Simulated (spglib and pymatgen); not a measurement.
Consider the following.

```cif
data_Al2N2Zr6
_chemical_formula_sum 'Zr6 Al2 N2'
_space_group_name_H-M_alt 'P 1'
_space_group_IT_number 1
_cell_length_a 6.01648
_cell_length_b 6.01648
_cell_length_c 8.99377
_cell_angle_alpha 90.000
_cell_angle_beta 90.000
_cell_angle_gamma 147.485
loop_
_space_group_symop_operation_xyz
  'x, y, z'
loop_
_atom_site_label
_atom_site_type_symbol
_atom_site_fract_x
_atom_site_fract_y
_atom_site_fract_z
_atom_site_occupancy
Zr1 Zr 0.95538 0.04462 0.25000 1
Zr2 Zr 0.04462 0.95538 0.75000 1
Zr3 Zr 0.62683 0.37317 0.04250 1
Zr4 Zr 0.37317 0.62683 0.95750 1
Zr5 Zr 0.37317 0.62683 0.54250 1
Zr6 Zr 0.62683 0.37317 0.45750 1
Al1 Al 0.74698 0.25302 0.75000 1
Al2 Al 0.25302 0.74698 0.25000 1
N1 N 0.00000 0.00000 0.00000 1
N2 N 0.00000 0.00000 0.50000 1
```

Problem. Reduce this cell to its standard setting and name the space group.

Solution. Orthorhombic, point group mmm, Pearson symbol oS20; the primitive cell holds 10 atoms. Sites, in one of the equivalent choices of origin:

Space group Cmcm (No. 63); a = 3.3686 Å, b = 11.5518 Å, c = 8.9938 Å, α = β = γ = 90.00°

```
atom  site  symmetry       x       y       z
----  ----  --------  ------  ------  ------
Zr      4c       m2m  0.0000  0.0446  0.7500
Zr      8f       m..  0.0000  0.6268  0.0425
Al      4c       m2m  0.0000  0.2530  0.2500
N       4a     2/m..  0.0000  0.0000  0.0000
```

Coordinates from mp-27898 of the Materials Project (computed, not measured). Analysis: spglib and pymatgen, 0.01 Å.
